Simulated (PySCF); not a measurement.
Gas-phase reaction: SnO2 + SnBr2 → Sn2O2 + Br2

Computed with PySCF and rigid-rotor harmonic-oscillator thermochemistry at 1 bar. † marks an energy on the PBE0/def2-TZVP geometry and frequencies. CCSD(T) freezes the core. All species are closed-shell singlets. Sn: scalar-relativistic def2 core potential, no spin-orbit coupling. Br: all electrons, no relativistic terms. SnO2, Sn2O2: computed as isolated molecules; such fragments, hydroxides, amides, oligomers or adducts are transient or little studied in the gas. CCSD(T) isn't extrapolated to the basis-set limit; its ΔH°(298 K) is -133.9 kJ in def2-SVP and -127.1 kJ in def2-TZVPP. The harmonic model lacks anharmonicity and excited electronic states, which grow with temperature; levels with a mode under 35 cm⁻¹ are left out. Soft modes under 120 cm⁻¹ make the harmonic entropy rough for SnBr2. Warning, large T1 diagnostic: Sn2O2, SnO2 (CCSD(T)/def2-SVP†, CCSD(T)/def2-TZVPP†).

ΔH° and ΔS° at 298 K: BLYP/def2-TZVP† -92 kJ, -26 J/K; CCSD(T)/def2-SVP† -134 kJ, -26 J/K; CCSD(T)/def2-TZVPP† -127 kJ, -26 J/K.

Question: With the heat capacities included, give log10 K (1 bar) at 500, 800, 1000, 1600, 2000 K from BLYP/def2-TZVP†, CCSD(T)/def2-SVP†, CCSD(T)/def2-TZVPP†.

Answer: 
```csv
T (K),BLYP/def2-TZVP†,CCSD(T)/def2-SVP†,CCSD(T)/def2-TZVPP†
500,8.2,12.6,11.9
800,4.6,7.4,6.9
1000,3.4,5.6,5.3
1600,1.6,3.0,2.8
2000,1.0,2.1,1.9
```
